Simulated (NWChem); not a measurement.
CH2Cl2GeO; SMILES [Cl][GeH]([CH]=O)[Cl]

```xyz
7

O      0.0544    -2.8449     0.0000
C      0.6416    -1.7899     0.0000
Ge    -0.3803    -0.0383     0.0000
Cl     0.2363     1.0774    -1.7664
Cl     0.2363     1.0774     1.7664
H      1.7719    -1.7143     0.0000
H     -1.9207    -0.1929     0.0000
```
Atoms are numbered in this order, from 1.

Computed with NWChem. Medium grid unless said otherwise, to which SCAN and Minnesota functionals are sensitive. The geometry was optimised at PBE-D3(BJ)/def2-SVP. B3LYP is NWChem's, with the RPA form of VWN correlation. Total energies of different functionals are on different scales.

```json
[
 {"level": "B3LYP/def2-SVP", "energy (Ha)": "-3111.4281", "highest occupied level (eV)": "-7.39", "orbital gap (eV)": "4.94", "dipole (D)": "0.27"},
 {"level": "PBE/def2-SVP", "energy (Ha)": "-3110.5423", "highest occupied level (eV)": "-6.23", "orbital gap (eV)": "2.87", "dipole (D)": "0.45"},
 {"level": "MPW1K/def2-SVP", "energy (Ha)": "-3111.4947", "highest occupied level (eV)": "…", "orbital gap (eV)": "…", "dipole (D)": "0.20"},
 {"level": "Hartree-Fock/def2-SVP", "energy (Ha)": "-3107.6808", "highest occupied level (eV)": "-11.18", "orbital gap (eV)": "13.00", "dipole (D)": "0.16"},
 {"level": "r2SCAN0/def2-SVP", "energy (Ha)": "-3111.1910", "highest occupied level (eV)": "-7.92", "orbital gap (eV)": "5.69", "dipole (D)": "0.27"},
 {"level": "RPBE/def2-SVP", "energy (Ha)": "-3111.1674", "highest occupied level (eV)": "-6.19", "orbital gap (eV)": "2.92", "dipole (D)": "0.46"},
 {"level": "M06-L/def2-SVP", "energy (Ha)": "-3111.3001", "highest occupied level (eV)": "-6.60", "orbital gap (eV)": "3.45", "dipole (D)": "0.49"},
 {"level": "BHandHLYP/def2-SVP", "energy (Ha)": "-3111.2711", "highest occupied level (eV)": "-9.00", "orbital gap (eV)": "7.98", "dipole (D)": "0.11"},
 {"level": "B97-2/def2-SVP", "energy (Ha)": "-3111.9307", "highest occupied level (eV)": "-7.45", "orbital gap (eV)": "5.08", "dipole (D)": "0.33"},
 {"level": "KT2/def2-SVP", "energy (Ha)": "-3128.4480", "highest occupied level (eV)": "-6.37", "orbital gap (eV)": "3.07", "dipole (D)": "0.40"}
]
```

### Question
Complete the blanks.

### Answer

- MPW1K/def2-SVP, highest occupied level (eV): -8.78
- MPW1K/def2-SVP, orbital gap (eV): 7.23
